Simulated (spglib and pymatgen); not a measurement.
**La5Si3: one structure**

An unreduced description of a crystal follows.

```yaml
crystal:
  lattice:
    - [-10.19815, -4.82995, 0.25436]
    - [-1.45723, -6.60288, -0.89619]
    - [5.13329, -2.09394, 7.08065]
  atoms:
    - { symbol: La, position: [0.37307, 0.78825, 0.09421] }
    - { symbol: La, position: [0.37307, 0.28825, 0.09421] }
    - { symbol: La, position: [0.03973, 0.37158, 0.17583] }
    - { symbol: La, position: [0.29145, 0.61986, 0.42755] }
    - { symbol: La, position: [0.70640, 0.95491, 0.76088] }
    - { symbol: La, position: [0.78801, 0.12330, 0.17583] }
    - { symbol: La, position: [0.78801, 0.62330, 0.42755] }
    - { symbol: La, position: [0.03973, 0.87158, 0.67927] }
    - { symbol: La, position: [0.29145, 0.11986, 0.67927] }
    - { symbol: La, position: [0.70640, 0.45491, 0.76088] }
    - { symbol: Si, position: [0.43046, 0.98085, 0.42755] }
    - { symbol: Si, position: [0.64900, 0.26231, 0.42755] }
    - { symbol: Si, position: [0.43046, 0.48085, 0.81828] }
    - { symbol: Si, position: [0.64900, 0.76231, 0.03682] }
    - { symbol: Si, position: [0.03973, 0.87158, 0.03682] }
    - { symbol: Si, position: [0.03973, 0.37158, 0.81828] }
```

Question: Determine the space group and list the independent atoms.

Answer: Hexagonal, point group 6/mmm, Pearson symbol hP16; the primitive cell holds 16 atoms. Sites, in one of the equivalent choices of origin:

Space group P6₃/mcm (No. 193); a = 8.993 Å, b = 8.993 Å, c = 6.821 Å, α = 90.00°, β = 90.00°, γ = 120.00°

| atom | site | symmetry | x | y | z |
|---|---|---|---|---|---|
| La | 4d | 3.2 | 0.3333 | 0.6667 | 0.0000 |
| La | 6g | m2m | 0.2517 | 0.2517 | 0.7500 |
| Si | 6g | m2m | 0.3907 | 0.3907 | 0.2500 |

Coordinates from mp-1189366 of the Materials Project (computed, not measured). By spglib and pymatgen, symprec 0.01 Å.
